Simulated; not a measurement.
Input and output of a self-consistent single point for LaMg₆Cr (Amm2, 8 atoms in the cell) (unnamed code).

Method of the run: PBEsol, default PAW files made with PBE (plane waves; the unnamed code).

```
CELL_PARAMETERS angstrom
      5.30964     0.00000     0.00000
      0.00000     3.29585     5.87666
      0.00000    -3.29585     5.87666
ATOMIC_POSITIONS crystal
  La 0.50000 0.16708 0.16708
  Mg 0.50000 0.66277 0.17379
  Mg 0.50000 0.17379 0.66277
  Mg 0.00000 0.81883 0.34615
  Mg 0.00000 0.34615 0.81883
  Mg 0.00000 0.33816 0.33816
  Mg 0.00000 0.82885 0.82885
  Cr 0.50000 0.66437 0.66437
```
Moments meant for the start (each program seeds them in its own way; μB, in the order of the atoms La Mg Mg Mg Mg Mg Mg Cr): 0.0 0.0 0.0 0.0 0.0 0.0 0.0 3.0.

Reference input (self-consistent single point, DFT, PBEsol, plane waves, default PAW files made with PBE): basis.ecutwfc = 420 eV; kpoints.mp_grid.grid = 4 3 3; hamiltonian.xc = pbesol; hamiltonian.pseudopotentials = {kind: paw} (the program's default PAW files); magnetization.spin_polarized = true; scf.occupations.method = fermi_dirac; scf.occupations.width = 0.1 eV. This run's input differs from it in these lines:

```diff
@@ -28,3 +28,3 @@
     method: fermi_dirac
-    width: 0.1 eV
+    width: 0.01 eV
 output:
```

The program printed (abridged):

```
SCF iter   1: F=—  HF=-20979.560174 eV  |F-HF|=—  |Δ(HF+E_count)|=         —  Δρ=3.46e-2 (↑3.15e-2 ↓3.46e-2)  dr2=1.68e1  dr2_m=6.27e-2  M=3.964 μB ∫|m|=4.102 μB  β_m=0.30  ethr=3.10e-3  ⟨swp⟩=7.1  Hψ=4600  notcnv=0
Mixer restart at iter 1: flushing history
all-band conjugate gradients solve this SCF's bands
preconditioner: auto → Kerker (q_TF=auto, 2.355 Å⁻¹)
spin=Collinear: Kerker preconditioning applied to the charge; magnetization (m = ρ↑ − ρ↓) channel mixes plain (no charge-response kernel on spin).
   [... lines left out ...]
SCF iter  12: F=—  HF=-20980.805399 eV  |F-HF|=—  |Δ(HF+E_count)|=   2.68e-9  Δρ=9.12e-7 (↑9.12e-7 ↓4.05e-7)  dr2=2.01e-9  dr2_m=5.14e-10  M=4.200 μB ∫|m|=4.869 μB  β_m=0.84  ethr=1.22e-10  ⟨swp⟩=2.0  Hψ=1516  notcnv=0  defer=110
SCF iter  13: F=-20980.805399 eV  HF=-20980.805399 eV  |F-HF|=2.22e-10  |Δ(HF+E_count)|=  9.46e-11  Δρ=3.05e-7 (↑3.05e-7 ↓1.17e-7)  dr2=3.36e-10  dr2_m=5.86e-11  M=4.200 μB ∫|m|=4.869 μB  ethr=2.36e-12  ⟨swp⟩=9.0  Hψ=5182  notcnv=0
SCF 1 converged in 13 iterations: F = -20980.805399 eV  dr2 = 3.36e-10
Magnetization: 4.2000 μB (44.6000 up, 40.4000 down)
Absolute magnetization: 4.8726 μB (∫|ρ↑−ρ↓|, with the PAW one-centre terms)
Spin contamination: 0.4121 ħ² per cell (⟨S²⟩ above its minimum at these occupations)
Per-site moments (μB) at R_I (Å): [(-0.027551653871887682, 1.3596032606909738), (-0.021135994642227898, 1.3295755183589997), (-0.02113599464222875, 1.3295755183589997), (-0.016357388069283357, 1.285254521694), (-0.01635738806928273, 1.285254521694), [...]
Free energy (F): -20980.805399 eV
Internal energy: -20980.803991 eV  (E = F + TS)
E sigma→0 (E₀):  -20980.804695 eV
Entropy (-TS):   -0.001409 eV (-0.176 meV/atom)
Fermi energy:    6.565724 eV
--- Forces (eV/Å), atoms counted from 1 ---
  atom   1  La     0.00000000     0.00000000    -0.00127671
   [... lines left out ...]
  atom   8  Cr     0.00000000     0.00000000    -0.08020046
--- Stress (GPa, compression-positive) ---
       -2.912294       0.000000       0.000000
        0.000000      -2.665876       0.000000
        0.000000       0.000000      -2.936721
  P = ⅓ Tr σ = -2.8383 GPa (-28.383 kbar)
  The stress holds the Pulay correction. Without it, at fixed plane waves, as pw.x and ABINIT print it: P = -2.8442 GPa
```

The run converged in 13 iterations. Against the reference run the free energy rises by 10.4 meV/atom, the pressure moves little (-2.79 to -2.84 GPa), the largest force goes from 0.151 to 0.141 eV/Å and the size of the net moment hardly changes (0.53 to 0.52 μB/atom).

The starting cell comes from a database of computed structures (which also holds hypothetical and non-ambient phases and stackings), without a prior relaxation at this level. Its lattice was rescaled by a random factor within 2.5 % of one. With one magnetic atom in the cell only a parallel order is possible. The unnamed code's pressure includes its estimate of the finite-basis (Pulay) stress.

Keys are those of the unnamed code.
